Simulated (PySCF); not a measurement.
Input for PySCF: R-MP2/6-31G* on C2H6O2 (SMILES OCCO), a point of a torsion scan.

```python
from pyscf import gto, scf, dft, mp
from pyscf.data.elements import chemcore

mol = gto.M(
    atom='''
    O     1.43844676   -0.27549948    0.65472641
    C     0.54744159    0.63510423    0.05110942
    C    -0.75258164   -0.03844591   -0.40619596
    O    -1.65469133   -0.23602415    0.65112790
    H     1.70479207   -0.93349596    0.00286612
    H     0.32234290    1.38423305    0.81279279
    H     1.02511671    1.13174143   -0.80443977
    H    -1.27064790    0.60156726   -1.12384773
    H    -0.51389529   -0.99555871   -0.89810416
    H    -1.17852188   -0.66230244    1.37463252
    ''',
    basis='6-31g*',
    cart=True,
    charge=0, spin=0, verbose=3, max_memory=1800)
mf = scf.RHF(mol)
mf.conv_tol = 1e-8
mf.max_cycle = 100
mf.kernel()
if not mf.converged:
    mf = mf.newton().run(mf.mo_coeff, mf.mo_occ)
pt = mp.MP2(mf, frozen=chemcore(mol)).run()
```

Output:

```
converged SCF energy = -228.920671361359
E(RMP2) = -229.538232183932  E_corr = -0.617560822573176
E(SCS-RMP2) = -229.525281497946  E_corr = -0.604610136587498
```

The calculation finished and met its thresholds.

Cost: about 0.6 core-seconds (a rough figure).
